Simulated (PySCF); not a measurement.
Gas-phase reaction: SnHCl₃ + SnHCl + H₂ → 2 SnH₂Cl₂

Method: PySCF energies plus ideal-gas RRHO corrections (1 bar). † marks an energy on the PBE0/def2-TZVP geometry and frequencies. MP2 freezes the core. All species are closed-shell singlets. B3LYP is the form with VWN-RPA correlation. Sn: scalar-relativistic def2 core potential, no spin-orbit coupling. SnHCl₃, SnHCl, SnH₂Cl₂: computed as isolated molecules; such fragments, hydroxides, amides, oligomers or adducts are transient or little studied in the gas. MP2 isn't extrapolated to the basis-set limit.

```csv
level,"ΔH°(298 K), kJ"
B3LYP/def2-TZVP†,-19
BLYP/def2-TZVP†,[?]
HF/def2-TZVP†,-51
MP2/def2-TZVPP†,-40
PBE/def2-TZVP†,[?]
PBE0/def2-QZVP†,[?]
ωB97M-V/def2-TZVP†,-45
ωB97X-V/def2-TZVP†,[?]
```

Q: Fill in the missing entries.

A: 
- BLYP/def2-TZVP†, ΔH°(298 K), kJ: 0
- PBE/def2-TZVP†, ΔH°(298 K), kJ: -26
- PBE0/def2-QZVP†, ΔH°(298 K), kJ: -45
- ωB97X-V/def2-TZVP†, ΔH°(298 K), kJ: -55
